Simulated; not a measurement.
```yaml
crystal:
  lattice:
    - [3.08527, 0.00000, 0.00000]
    - [-1.54264, 2.67192, 0.00000]
    - [0.00000, 0.00000, 2.89178]
  atoms:
    - { symbol: Hf, position: [0.00000, 0.00000, 0.00000] }
    - { symbol: N, position: [0.66667, 0.33333, 0.50000] }
```

Question: Give the reciprocal lattice vectors (with 2π) and the volume of the Brillouin zone.

Answer: rows in 1/Å:
```
2.0365  1.1758  0.0000
0.0000  2.3516  0.0000
0.0000  0.0000  2.1728
```

Zone volume 10.41 Å⁻³.

Question: Reduce the Γ-centred 12×12×11 Monkhorst–Pack mesh by symmetry and time reversal: how many points are left?

Answer: 114 of 1584.

Relaxed structure: r2SCAN, not spin-polarised, no dispersion term. These elements were put into this structure type; it need not be a real phase. By spglib and pymatgen, symprec 0.01 Å.
